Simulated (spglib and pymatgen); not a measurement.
Space group I4/mmm (No. 139); a = b = 4.0291 Å, c = 9.9235 Å, α = β = γ = 90.00°

| atom | site | symmetry | x | y | z |
|---|---|---|---|---|---|
| Ho | 2a | 4/mmm | 0.0000 | 0.0000 | 0.0000 |
| Si | 4e | 4mm | 0.0000 | 0.0000 | 0.3785 |
| Rh | 4d | -4m2 | 0.0000 | 0.5000 | 0.2500 |

Task: Do the factor-group analysis of the Γ-point phonons.

Result: Point group 4/mmm, 5 atoms in the primitive cell, 15 modes. Γ = A1g + B1g + 2Eg + 3A2u + 3Eu. Acoustic: A2u + Eu. IR active: 2A2u + 2Eu. Raman active: A1g + B1g + 2Eg. Silent: none. (Labels as in phonopy's character tables, standard setting.)

Task: Which tensor components does the point group allow?

Result: 
| Quantity | Result |
|---|---|
| Point group | 4/mmm |
| Centre of inversion | yes |
| Chiral (Sohncke) group | no |
| Spontaneous polarisation | forbidden |
| Dielectric tensor | 2 independent; non-zero ε11, ε22, ε33 |
| Piezoelectric tensor | all zero |
| Elastic tensor | 6 independent; non-zero C11, C12, C13, C22, C23, C33, C44, C55, C66 |

(Cartesian frame: a along x, b in the xy plane; Voigt indices.)

Structure: Materials Project mp-3895, relaxed with DFT. Analysis: spglib and pymatgen, 0.01 Å.
